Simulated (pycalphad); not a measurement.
Source of the numbers: pycalphad with the COST 507 light-alloy database (1999); pressure 1 atm. The database dates from 1999; later assessments differ in places, in temperatures and in the compounds included. Phase fractions are per mole of atoms.

### Question
Give the equilibrium state of Sn-72.7Zn (at.%) at 470 K.

### Answer
```
T = 470.00 K, P = 101325 Pa, N = 1 mol of atoms
G = -21910 J/mol, H = 4634 J/mol, S = 56.48 J/(mol K)  (SER reference)
chemical potentials (J/mol): Sn -25251, Zn -20655
phase             fraction      x(Sn)      x(Zn)
HCP_ZN              0.7257    0.00046     0.9995
BCT_A5              0.2743     0.9941     0.0059
```

### Question
Give the equilibrium state of Sn-72.7Zn (at.%) at 550 K.

### Answer
hcp (Zn), fraction 0.609, with 99.88 Zn at.%; liquid, fraction 0.391, with 30.3 Zn at.%.

HCP_ZN is hcp (Zn); BCT_A5 is bct (Sn).
